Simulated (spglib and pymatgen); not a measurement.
## Nb3AlFe8: a form to analyse

Space group P3m1 (No. 156); a = 4.740 Å, b = 4.740 Å, c = 7.893 Å, α = 90.00°, β = 90.00°, γ = 120.00°

```tsv
atom	site	symmetry	x	y	z
Al	1a	3m.	0.0000	0.0000	0.5604
Nb	1b	3m.	0.3333	0.6667	0.4403
Nb	1b	3m.	0.3333	0.6667	0.0684
Nb	1a	3m.	0.0000	0.0000	0.9229
Fe	1c	3m.	0.6667	0.3333	0.5024
Fe	1c	3m.	0.6667	0.3333	0.0068
Fe	3d	.m.	0.0048	0.5024	0.7480
Fe	3d	.m.	0.3270	0.1635	0.2516
```

Task: Which reflections appear in the electron diffraction pattern down [1 -1 0]?

Result: one of each Friedel pair, out to 0.76 1/Å (kinematic intensities, thin crystal, no double diffraction; above 0.5 % of the strongest):

| hkl | g (1/Å) | d (Å) | I (%) |
|---|---|---|---|
| 001 | 0.127 | 7.893 | 2.2 |
| 002 | 0.253 | 3.946 | 3.1 |
| 003 | 0.380 | 2.631 | 1.7 |
| 110 | 0.422 | 2.370 | 62 |
| 111 | 0.441 | 2.270 | 1.3 |
| 1 1 -1 | 0.441 | 2.270 | 1.3 |
| 112 | 0.492 | 2.032 | 100 |
| 1 1 -2 | 0.492 | 2.032 | 100 |
| 004 | 0.507 | 1.973 | 98 |
| 113 | 0.568 | 1.761 | 1.2 |
| 1 1 -3 | 0.568 | 1.761 | 1.2 |
| 005 | 0.633 | 1.579 | 4.8 |
| 114 | 0.659 | 1.516 | 0.7 |
| 1 1 -4 | 0.659 | 1.516 | 0.7 |
| 006 | 0.760 | 1.315 | 48 |

Coordinates from mp-1220667 of the Materials Project (computed, not measured). By spglib and pymatgen, symprec 0.01 Å.
